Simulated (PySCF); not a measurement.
Gas-phase reaction: BF(OH)2 + BF3.H2O ⇌ B2O + 2 H2O + 4 F

Computed with PySCF and rigid-rotor harmonic-oscillator thermochemistry at 1 bar. S°(298 K) at PBE0/def2-TZVP differs from the NASA 1993 table for B2O (+19 J/mol/K); whether the harmonic model or the table's entry is off was not settled. † marks an energy on the PBE0/def2-TZVP geometry and frequencies; other levels use their own. MP2 freezes the core. Open shells (unrestricted): F (multiplicity 2, electronic degeneracy 6); the rest are closed-shell singlets. Spin-orbit splitting is ignored; it lowers the true energy and changes the entropy of F. B3LYP is the form with VWN-RPA correlation. Adducts (BF3.H2O) have no counterpoise correction, and HF, PBE, BLYP, B3LYP and PBE0 lack dispersion. BF(OH)2, BF3.H2O: computed as isolated molecules; such fragments, hydroxides, amides, oligomers or adducts are transient or little studied in the gas. MP2 isn't extrapolated to the basis-set limit; its ΔH°(298 K) is 2572.0 kJ in def2-SVP and 2573.4 kJ in def2-TZVPP. The harmonic model lacks anharmonicity and excited electronic states, which grow with temperature; levels with a mode under 35 cm⁻¹ are left out. Strong static correlation: B2O. Internal rotation in BF(OH)2, BF3.H2O is treated as a harmonic vibration of one conformer, which makes the entropy rough. Soft modes under 120 cm⁻¹ make the harmonic entropy rough for B2O.

ΔH° and ΔS° at 298 K: B3LYP/def2-TZVP† 2439 kJ, 670 J/K; M06-2X/def2-TZVP† 2514 kJ, 670 J/K; MP2/def2-TZVPP† 2573 kJ, 670 J/K; PBE0/def2-TZVP 2476 kJ, 670 J/K; LDA/def2-TZVP† 2951 kJ, 670 J/K.

**Question.** With the heat capacities included, give log10 K (1 bar) at 600, 800, 1400, 1600, 1800 K from B3LYP/def2-TZVP†, M06-2X/def2-TZVP†, MP2/def2-TZVPP†, PBE0/def2-TZVP, LDA/def2-TZVP†.

**Answer.** 
```csv
T (K),B3LYP/def2-TZVP†,M06-2X/def2-TZVP†,MP2/def2-TZVPP†,PBE0/def2-TZVP,LDA/def2-TZVP†
600,-177.1,-183.6,-188.8,-180.3,-221.6
800,-123.9,-128.8,-132.7,-126.3,-157.3
1400,-55.7,-58.4,-60.7,-57.0,-74.7
1600,-44.3,-46.8,-48.7,-45.5,-61.0
1800,-35.5,-37.7,-39.4,-36.6,-50.4
```
